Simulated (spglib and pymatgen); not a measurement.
## LaNdAl$_{6}$: one structure

```
LaNdAl6
1.0
    6.60266     0.00000     0.00000
   -3.30133     5.71807     0.00000
    0.00000     0.00000     4.61043
La Nd Al
1 1 6
Cartesian
  0.00000   0.00000   0.00000
  0.00000   3.81205   2.30522
  1.93362   2.69567   0.00000
  4.66904   2.69567   0.00000
  3.30133   0.32673   0.00000
  4.65593   1.12394   2.30522
  1.94673   1.12394   2.30522
  3.30133   3.47018   2.30522
```

Question: Give the reciprocal lattice vectors (with 2π) and the volume of the Brillouin zone.

Answer: rows in 1/Å:
```
0.9516  0.5494  0.0000
0.0000  1.0988  0.0000
0.0000  0.0000  1.3628
```

Zone volume 1.425 Å⁻³.

Question: How many irreducible k-points remain of a Γ-centred 6×6×7 mesh, with time reversal?

Answer: 28 of 252.

Coordinates from mp-1222797 of the Materials Project (computed, not measured). Worked out with spglib and pymatgen to 0.01 Å.
